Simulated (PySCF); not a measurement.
Gas-phase reaction: B(OH)₃ + 2 BF₂ ⇌ BF₂OH + 2 BO + 2 HF

Energies from PySCF (xtb for GFN2), thermal terms from the rigid-rotor harmonic-oscillator model, ideal gas at 1 bar. † marks an energy on the PBE0/def2-TZVP geometry and frequencies; other levels use their own. MP2 and CCSD(T) freeze the core. Open shells (unrestricted): BF₂ (multiplicity 2), BO (multiplicity 2); the rest are closed-shell singlets. GFN2 has no spin-polarisation term. BF₂OH: computed as isolated molecules; such fragments, hydroxides, amides, oligomers or adducts are transient or little studied in the gas. MP2 isn't extrapolated to the basis-set limit; its ΔH°(298 K) is 379.8 kJ in def2-SVP and 380.3 kJ in def2-TZVPP. CCSD(T) isn't extrapolated to the basis-set limit; its ΔH°(298 K) is 373.3 kJ in def2-SVP and 381.2 kJ in def2-TZVPP. The harmonic model lacks anharmonicity and excited electronic states, which grow with temperature; levels with a mode under 35 cm⁻¹ are left out. Internal rotation in B(OH)₃, BF₂OH is treated as a harmonic vibration of one conformer, which makes the entropy rough.

```tsv
level	ΔE electronic, kJ	ΔH°(298 K), kJ	ΔS°(298 K), J/K	ΔG°(600 K), kJ
CCSD(T)/def2-SVP†	390	373	263	214
GFN2-xTB	291	277	262	118
M06-2X/def2-TZVP†	448	431	263	271
MP2/def2-SVP†	397	380	263	220
PBE0/def2-SVP†	482	465	263	306
r2SCAN/def2-TZVP†	447	430	263	270
ωB97M-V/def2-TZVP†	438	421	263	261
```
ΔH° is lowest at GFN2-xTB and highest at PBE0/def2-SVP†. No reference value is set beside these.
